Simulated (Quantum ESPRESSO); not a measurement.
Output of a Quantum ESPRESSO run (abridged):

```
     Message from routine setup:
     using ibrav=0 with symmetry is DISCOURAGED, use correct ibrav instead
     G-vector sticks info
     --------------------
     sticks:   dense  smooth     PW     G-vecs:    dense   smooth      PW
     Sum        2025    2025    561                68315    68315   10059

     bravais-lattice index     =            0
     lattice parameter (alat)  =       9.5274  a.u.
     unit-cell volume          =     864.8078 (a.u.)^3
     number of atoms/cell      =            4
     number of atomic types    =            2
     number of electrons       =        55.00
     number of Kohn-Sham states=           34
     kinetic-energy cutoff     =      70.0000  Ry
     charge density cutoff     =     280.0000  Ry
     scf convergence threshold =      1.0E-10
     mixing beta               =       0.7000
     number of iterations used =            8  plain     mixing
     Exchange-correlation= PBESOL
                           (   1   4  10   8   0   0   0)

     crystal axes: (cart. coord. in units of alat)
               a(1) = (   1.000000   0.000000   0.000000 )
               a(2) = (   0.000000   1.000000   0.000000 )
               a(3) = (   0.000000   0.000000   1.000000 )

     reciprocal axes: (cart. coord. in units 2 pi/alat)
               b(1) = (  1.000000  0.000000  0.000000 )
               b(2) = (  0.000000  1.000000  0.000000 )
               b(3) = (  0.000000  0.000000  1.000000 )

     ./Ca.upf
     Pseudo is Norm-conserving + core correction, Zval = 10.0
     Using radial grid of 1746 points,  6 beta functions with:

     ./Bi.upf
     Pseudo is Norm-conserving + core correction, Zval = 15.0
     Using radial grid of 1474 points,  8 beta functions with:

     atomic species   valence    mass     pseudopotential
     Ca               10.00    40.07800     Ca( 1.00)
     Bi               15.00   208.98040     Bi( 1.00)

     48 Sym. Ops., with inversion, found

   Cartesian axes

     site n.     atom                  positions (alat units)
         1        Ca     tau(   1) = (   0.5000000   0.5000000   0.5000000  )
         2        Bi     tau(   2) = (   0.5000000   0.0000000   0.0000000  )
         3        Bi     tau(   3) = (   0.0000000   0.5000000   0.0000000  )
         4        Bi     tau(   4) = (   0.0000000   0.0000000   0.5000000  )

   Crystallographic axes

     site n.     atom                  positions (cryst. coord.)
         1        Ca     tau(   1) = (  0.5000000  0.5000000  0.5000000  )
         2        Bi     tau(   2) = (  0.5000000  0.0000000  0.0000000  )
         3        Bi     tau(   3) = (  0.0000000  0.5000000  0.0000000  )
         4        Bi     tau(   4) = (  0.0000000  0.0000000  0.5000000  )

     number of k points=    10  Fermi-Dirac smearing, width (Ry)=  0.0100
                       cart. coord. in units 2pi/alat
        k(    1) = (   0.0000000   0.0000000   0.0000000), wk =   0.0160000
        k(    2) = (   0.0000000   0.0000000   0.2000000), wk =   0.0960000
        k(    3) = (   0.0000000   0.0000000   0.4000000), wk =   0.0960000
   [... 7 lines left out ...]

     Dense  grid:    68315 G-vectors     FFT dimensions: (  54,  54,  54)

     Initial potential from superposition of free atoms

     starting charge      54.9930, renormalised to      55.0000

     Self-consistent Calculation

     iteration #  1     ecut=    70.00 Ry     beta= 0.70
     Davidson diagonalization with overlap

---- Real-time Memory Report at c_bands before calling an iterative solver
           130 MiB given to the printing process from OS
            99 MiB allocation reported by mallinfo(arena+hblkhd)
------------------
     ethr =  1.00E-02,  avg # of iterations =  7.4

     Threshold (ethr) on eigenvalues was too large:
     Diagonalizing with lowered threshold

     Davidson diagonalization with overlap

---- Real-time Memory Report at c_bands before calling an iterative solver
           151 MiB given to the printing process from OS
           108 MiB allocation reported by mallinfo(arena+hblkhd)
------------------
     ethr =  2.03E-05,  avg # of iterations = 11.6

     total energy              =    -567.48742968 Ry
     estimated scf accuracy    <       0.01872107 Ry

     iteration #  2     ecut=    70.00 Ry     beta= 0.70
     Davidson diagonalization with overlap

---- Real-time Memory Report at c_bands before calling an iterative solver
           154 MiB given to the printing process from OS
           125 MiB allocation reported by mallinfo(arena+hblkhd)
------------------
     ethr =  3.40E-05,  avg # of iterations =  6.2

     total energy              =    -567.49252424 Ry
     estimated scf accuracy    <       0.01073620 Ry

     iteration #  3     ecut=    70.00 Ry     beta= 0.70
     Davidson diagonalization with overlap

---- Real-time Memory Report at c_bands before calling an iterative solver
           156 MiB given to the printing process from OS
           127 MiB allocation reported by mallinfo(arena+hblkhd)
------------------
     ethr =  1.95E-05,  avg # of iterations =  5.0

     total energy              =    -567.49464948 Ry
     estimated scf accuracy    <       0.00018251 Ry

   [... 3 blocks of this kind left out ...]

     iteration #  7     ecut=    70.00 Ry     beta= 0.70
     Davidson diagonalization with overlap

---- Real-time Memory Report at c_bands before calling an iterative solver
           164 MiB given to the printing process from OS
           135 MiB allocation reported by mallinfo(arena+hblkhd)
------------------
     ethr =  6.61E-10,  avg # of iterations =  4.9

     total energy              =    -567.49471750 Ry
     estimated scf accuracy    <       0.00000002 Ry

     iteration #  8     ecut=    70.00 Ry     beta= 0.70
     Davidson diagonalization with overlap

---- Real-time Memory Report at c_bands before calling an iterative solver
           168 MiB given to the printing process from OS
           137 MiB allocation reported by mallinfo(arena+hblkhd)
------------------
     ethr =  3.10E-11,  avg # of iterations =  5.8

     End of self-consistent calculation

          k = 0.0000 0.0000 0.0000 (  8409 PWs)   bands (ev):

   -31.3917 -12.5700 -12.5700 -12.5700 -12.5608 -12.4839 -12.4839 -12.4684
   -12.4684 -12.4684 -12.4560 -12.4560 -12.4560 -12.4509 -12.4509 -12.3797
   -12.3797 -12.3797 -12.3785  -2.4110   0.7056   0.7056   6.7278   6.7278
     6.7278  10.7255  10.7255  10.7255  11.1407  12.0931  12.0932  12.5296
    12.8012  12.8012

     occupation numbers
     1.0000   1.0000   1.0000   1.0000   1.0000   1.0000   1.0000   1.0000
     1.0000   1.0000   1.0000   1.0000   1.0000   1.0000   1.0000   1.0000
     1.0000   1.0000   1.0000   1.0000   1.0000   1.0000   1.0000   1.0000
     1.0000   0.0195   0.0195   0.0195   0.0009   0.0000   0.0000   0.0000
     0.0000   0.0000

          k = 0.0000 0.0000 0.2000 (  8553 PWs)   bands (ev):

   -31.3916 -12.5681 -12.5654 -12.5592 -12.5592 -12.5073 -12.5073 -12.4949
   -12.4748 -12.4691 -12.4579 -12.4507 -12.4349 -12.4120 -12.4120 -12.3963
   -12.3963 -12.3868 -12.3797  -2.2205   0.2902   0.7385   6.9170   6.9170
     7.0910   9.6731  10.0982  10.0982  11.2737  11.9897  12.4122  12.4122
    12.5500  12.5708

     occupation numbers
     1.0000   1.0000   1.0000   1.0000   1.0000   1.0000   1.0000   1.0000
     1.0000   1.0000   1.0000   1.0000   1.0000   1.0000   1.0000   1.0000
     1.0000   1.0000   1.0000   1.0000   1.0000   1.0000   1.0000   1.0000
     1.0000   0.9785   0.6670   0.6670   0.0004   0.0000   0.0000   0.0000
     0.0000   0.0000

   [... 8 blocks of this kind left out ...]

     the Fermi energy is    10.1926 ev

!    total energy              =    -567.49471751 Ry
     estimated scf accuracy    <          4.5E-11 Ry
     smearing contrib. (-TS)   =      -0.01057439 Ry
     internal energy E=F+TS    =    -567.48414312 Ry

     The total energy is F=E-TS. E is the sum of the following terms:
     one-electron contribution =    -171.83022505 Ry
     hartree contribution      =     114.54814713 Ry
     xc contribution           =    -141.83412536 Ry
     ewald contribution        =    -368.36793985 Ry

     convergence has been achieved in   8 iterations

     Forces acting on atoms (cartesian axes, Ry/au):

     atom    1 type  1   force =     0.00000000    0.00000000    0.00000000
   [... zero for the other atoms too ...]

     Total force =     0.000000     Total SCF correction =     0.000000

          total   stress  (Ry/bohr**3)                   (kbar)     P=      -33.52
  -0.00022786   0.00000000   0.00000000          -33.52        0.00        0.00
   0.00000000  -0.00022786   0.00000000            0.00      -33.52        0.00
   0.00000000   0.00000000  -0.00022786            0.00        0.00      -33.52

   JOB DONE.
```

Q: Write an input that gives this output.

A: Other spellings and defaults could give the same log, and not every line can be read from it. The input that was run (DFT, PBEsol, plane waves, PseudoDojo standard norm-conserving (PBESOL) pseudopotentials):

```fortran
&control
   calculation = 'scf'
   outdir = './work'
   pseudo_dir = './'
   verbosity = 'high'
   tprnfor = .true.
   tstress = .true.
/
&system
   ibrav = 0
   celldm(1) = 9.52737362
   nat = 4
   ntyp = 2
   ecutwfc = 70
   occupations = 'smearing'
   smearing = 'fermi-dirac'
   degauss = 0.0099958
/
&electrons
   conv_thr = 1.0d-10
/
ATOMIC_SPECIES
Ca    40.0780  Ca.upf
Bi   208.9804  Bi.upf
CELL_PARAMETERS alat
   1.00000000     0.00000000     0.00000000
   0.00000000     1.00000000     0.00000000
   0.00000000     0.00000000     1.00000000
ATOMIC_POSITIONS bohr
Ca    4.76368681    4.76368681    4.76368681
Bi    4.76368681    0.00000000    0.00000000
Bi    0.00000000    4.76368681    0.00000000
Bi    0.00000000    0.00000000    4.76368681
K_POINTS automatic
5 5 5  0 0 0
```

The starting cell comes from a database of computed structures (which also holds hypothetical and non-ambient phases and stackings), without a prior relaxation at this level. Its lattice was rescaled by a random factor within 2.5 % of one. With a pressure of about -3 GPa the cell is away from its equilibrium volume at this level.
